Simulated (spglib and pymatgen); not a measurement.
Simulated powder pattern, Cu Kα1, λ = 1.54056 Å (kinematic, ideal powder, no thermal factors, no anomalous dispersion; the 14 strongest lines at most, above 1 %, up to 2θ = 90°):

```
2θ (°)  I/Imax (%)
------  ----------
21.35           75
22.27           86
24.72           34
27.67           96
28.61           76
28.85           84
29.10           97
30.39           28
31.24          100
32.10           57
36.01           28
38.12           35
39.04           73
42.26           27
```

Q: To which candidate does the pattern belong?
A) LiAl(SiO3)2, C222 (No. 21), a = 5.3005 Å, b = 9.1113 Å, c = 5.5406 Å, α = β = γ = 90.00°
B) Al2Si2H4O9, Cc (No. 9), a = 5.2152 Å, b = 9.0575 Å, c = 14.5899 Å, α = γ = 90.00°, β = 96.42°
C) Rb2Al2Si3O10, Fdd2 (No. 43), a = 17.6066 Å, b = 18.8694 Å, c = 6.6062 Å, α = β = γ = 90.00°
D) RbAl(SeO4)2, P321 (No. 150), a = b = 5.0935 Å, c = 8.9144 Å, α = β = 90.00°, γ = 120.00°

A: C, Rb2Al2Si3O10, Fdd2 (No. 43), a = 17.6066 Å, b = 18.8694 Å, c = 6.6062 Å, α = β = γ = 90.00°

Other candidates: LiAl(SiO3)2, DFT-relaxed, Materials Project mp-1222469; Al2Si2H4O9, DFT-relaxed, Materials Project mp-721216; RbAl(SeO4)2, DFT-relaxed, Materials Project mp-1209251.

Structure: Materials Project mp-975622, relaxed with DFT. Analysis: spglib and pymatgen, 0.01 Å.
